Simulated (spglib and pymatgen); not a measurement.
```cif
data_Mg12O32V8
_chemical_formula_sum 'Mg12 V8 O32'
_space_group_name_H-M_alt 'Cmce'
_space_group_IT_number 64
_space_group_name_Hall '-C 2ac 2'
_cell_length_a 6.03604
_cell_length_b 11.46086
_cell_length_c 8.29334
_cell_angle_alpha 90.000
_cell_angle_beta 90.000
_cell_angle_gamma 90.000
loop_
_atom_site_label
_atom_site_type_symbol
_atom_site_symmetry_multiplicity
_atom_site_Wyckoff_symbol
_atom_site_fract_x
_atom_site_fract_y
_atom_site_fract_z
_atom_site_occupancy
Mg1 Mg 4 b 0.50000 0.50000 0.50000 1
Mg2 Mg 8 e 0.25000 0.13616 0.25000 1
V1 V 8 f 0.00000 0.37973 0.38022 1
O1 O 16 g 0.27001 0.38230 0.00047 1
O2 O 8 f 0.00000 0.00263 0.25404 1
O3 O 8 f 0.00000 0.25158 0.27291 1
```

**Question.** With the formal charges Mg +2, V +5, O -2, give the electrostatic site potentials and the Ewald energy per formula unit.

**Answer.** Ewald energy -554.22 eV per Mg3V2O8 (-53474 kJ/mol). Potentials: Mg (4b) -26.41 V, Mg (8e) -26.72 V, V (8f) -52.46 V, O (16g) 26.36 V, O (8f at 0.000, 0.003, 0.254) 27.11 V, O (8f at 0.000, 0.252, 0.273) 26.19 V (zero of potential: the cell average). This is the point-charge term alone, without repulsion, polarisation or covalency.

The structure is the DFT-relaxed one (GGA, GGA+U or r2SCAN) of Materials Project entry mp-19034. Worked out with spglib and pymatgen to 0.01 Å.
